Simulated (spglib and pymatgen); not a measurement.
# SmCrGe3: one structure

Consider the following.

```
SmCrGe3
1.0
    6.13334     0.00000     0.00000
   -3.06667     5.31163     0.00000
    0.00000     0.00000     5.71397
Sm Cr Ge
2 2 6
Direct
  0.33333   0.66667   0.75000
  0.66667   0.33333   0.25000
  0.00000   0.00000   0.00000
  0.00000   0.00000   0.50000
  0.38477   0.19238   0.75000
  0.61523   0.80762   0.25000
  0.19238   0.38477   0.25000
  0.80762   0.61523   0.75000
  0.80762   0.19238   0.75000
  0.19238   0.80762   0.25000
```

**Question.** Determine the space group and list the independent atoms.

**Answer.** Hexagonal, point group 6/mmm, Pearson symbol hP10; the primitive cell holds 10 atoms. Sites, in one of the equivalent choices of origin:

Space group P6₃/mmc (No. 194); a = 6.1333 Å, b = 6.1333 Å, c = 5.7140 Å, α = 90.00°, β = 90.00°, γ = 120.00°

```csv
atom,site,symmetry,x,y,z
Sm,2d,-6m2,0.6667,0.3333,0.2500
Cr,2a,-3m.,0.0000,0.0000,0.0000
Ge,6h,mm2,0.1924,0.3848,0.2500
```

Structure: Materials Project mp-13009, relaxed with DFT. By spglib and pymatgen, symprec 0.01 Å.
